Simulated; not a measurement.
The program is run on NaFeBr3 (P6_3/mmc, 10 atoms in the cell), and the run fails. The aim is a self-consistent single point with DFT, PBE, plane waves, default PAW files.

Cell that was meant: a = 7.6630 Å, b = 7.6630 Å, c = 6.5469 Å, α = 90.00°, β = 90.00°, γ = 120.00°.

Part of the input:

Input for the program:
```yaml
    - { symbol: Br, position: [0.29240000, 0.14620000, 0.75000000] }
    - { symbol: Br, position: [0.85380000, 0.14620000, 0.75000000] }
basis:
  ecutwfc: 65.0
kpoints:
  mp_grid:
    grid: [2, 2, 2]
```

Output, abridged:

```
SCF iter   1: F=—  HF=-27364.977174 eV  |F-HF|=—  |Δ(HF+E_count)|=         —  Δρ=5.05e-1 (↑5.05e-1 ↓3.11e-1)  dr2=1.71e3  dr2_m=4.15e1  M=0.788 μB ∫|m|=0.893 μB  β_m=0.30  ethr=3.10e-3  ⟨swp⟩=11.0  Hψ=2437  notcnv=0
Mixer restart at iter 1: flushing history
all-band conjugate gradients solve this SCF's bands
preconditioner: auto → none
   [... lines left out ...]
SCF iter  18: F=—  HF=-26148.147123 eV  |F-HF|=—  |Δ(HF+E_count)|=   7.84e-8  Δρ=7.65e-7 (↑7.65e-7 ↓6.31e-7)  dr2=1.10e-8  dr2_m=7.33e-10  M=-0.000 μB ∫|m|=0.000 μB  β_m=0.86  ethr=1.16e-9  ⟨swp⟩=2.0  Hψ=520  notcnv=0  defer=28
SCF iter  19: F=-26148.147123 eV  HF=-26148.147123 eV  |F-HF|=6.18e-11  |Δ(HF+E_count)|=   2.88e-9  Δρ=1.28e-7 (↑1.28e-7 ↓7.60e-8)  dr2=8.23e-11  dr2_m=2.72e-11  M=-0.000 μB ∫|m|=0.000 μB  ethr=1.20e-11  ⟨swp⟩=17.8  Hψ=2072  notcnv=0
Error: refused after 19 iterations: one_centre_occupation = 4.32e0 (threshold 2.00e0); read on the Na atom at site 1 (counted from 0), in its partial waves of l = 1. The loop had accepted its state. The figure is how many electrons the atom's PAW partial-wave expansion lays in one spin orbital inside its sphere. Of a state that the partial waves describe, at an atom whose sphere does not reach far into another's, it is at most what a level can hold: about one, and more with the corrected tetrahedra; the threshold leaves room over one. Most likely the run has filled a ghost state, a level that the dataset's projectors bind and the atom lacks (a dataset that is sound under one [...]
```

Q: What caused this, and what should be changed?

A: The fault is a basis or grid far too coarse for these potentials. Far below the cutoff that the potentials were made for, the basis cannot represent the orbitals near the nuclei, and energies, forces and above all the stress go wrong. To fix it, restore the cutoff that the potentials need and check convergence. The run ended without a result after 19 iterations.

An input that runs soundly differs in these lines (not the only fix; some lines may just follow from the change or write a value another way):
```diff
-  ecutwfc: 65.0
+  ecutwfc: 420.0
```

With that input, the run converged in 15 iterations: free energy E − TS (on the zero of these files) -28639.9481 eV; Fermi level (on the code's own zero) 3.63 eV; pressure 1.21 GPa; largest force (vector length) 1.141 eV/Å; size of the cell's spin moment 8.00 μB (DFT, PBE, plane waves, default PAW files).

On the sound input: the starting cell was generated: these elements placed on a structure prototype, without a prior relaxation; it need not be a known phase or ordering of this composition. The magnetic order is the one reached from the typed start; others were not searched systematically. Forces in this geometry exceed 1 eV/Å. The program's pressure includes its estimate of the finite-basis (Pulay) stress. Without a gap this mesh is coarse (it stands for a supercell whose shortest vector is 13 Å).
